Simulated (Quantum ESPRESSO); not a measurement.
Rb2NaInI6, space group Fm-3m (No. 225):

```yaml
crystal:
  lattice:
    - [0.00000, 6.09350, 6.09350]
    - [6.09350, 0.00000, 6.09350]
    - [6.09350, 6.09350, 0.00000]
  atoms:
    - { symbol: Rb, position: [0.75000, 0.75000, 0.75000] }
    - { symbol: Rb, position: [0.25000, 0.25000, 0.25000] }
    - { symbol: Na, position: [0.50000, 0.50000, 0.50000] }
    - { symbol: In, position: [0.00000, 0.00000, 0.00000] }
    - { symbol: I, position: [0.75847, 0.24153, 0.24153] }
    - { symbol: I, position: [0.24153, 0.75847, 0.75847] }
    - { symbol: I, position: [0.24153, 0.75847, 0.24153] }
    - { symbol: I, position: [0.75847, 0.24153, 0.75847] }
    - { symbol: I, position: [0.24153, 0.24153, 0.75847] }
    - { symbol: I, position: [0.75847, 0.75847, 0.24153] }
```
The cell comes from the Materials Project (a computed structure). It is Rb2NaInI6 in Fm-3m; whether this form has been observed was not checked. Stability against distortions was not tested.

```
site  Wyckoff letter  site symmetry
----  --------------  -------------
Rb                 c           -43m
Na                 b           m-3m
In                 a           m-3m
I                  e            4mm
```

Cores are frozen. I had no test against all-electron runs. Spin–orbit coupling is left out, a limit on I.

Problem. Where does symmetry force the field gradient to vanish or to be axial, and what does the PAW reconstruction of the field gradient on a scalar-relativistic PBE ground state (a modified build of Quantum ESPRESSO, JTH datasets) give?

Solution. 
| site | by symmetry | Vzz (a.u.) | η_Q |
|---|---|---|---|
| Rb | vanishes (cubic site) | 0 | – |
| Na | vanishes (cubic site) | 0 | – |
| In | vanishes (cubic site) | 0 | – |
| I | axial, η = 0 (an axis of order 3 or more) | 4.401 | 0.00 |
